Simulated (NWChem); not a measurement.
Species: CH$_{5}$NO$_{2}$Si$_{2}$; SMILES O=C=N[SiH2][SiH2]O

```xyz
11

O      0.9078     3.3439     0.1490
C      0.2842     2.3608     0.0406
N     -0.3482     1.3511    -0.0677
Si    -1.2647    -0.1110    -0.2247
Si     0.1171    -1.9034     0.4267
O      1.4751    -1.9760    -0.5435
H     -1.6930    -0.2322    -1.6503
H     -2.4841    -0.0002     0.6327
H      0.4636    -1.7310     1.8749
H     -0.5973    -3.1982     0.2469
H      2.0462    -1.2021    -0.5462
```
Atoms are numbered in this order, from 1.

Computed with NWChem. The geometry was optimised at PBE0/def2-SVP. Ions are spin-unrestricted doublets at the neutral geometry; other ion states weren't tried. Functional: LC-ωPBE (HJS hole) with def2-SVP; rows give the range parameter ω in 1/bohr.

For range parameter (1/bohr) 0.25:

```yaml
vertical ionisation energy, ΔSCF (eV): 9.60
"−ε(HOMO) (eV)": 9.32
```

Problem. Estimate the same quantities for range parameter (1/bohr) 0.50.

Solution. 
| Item | Value |
|---|---|
| vertical ionisation energy, ΔSCF (eV) | 10.22 |
| −ε(HOMO) (eV) | 10.65 |
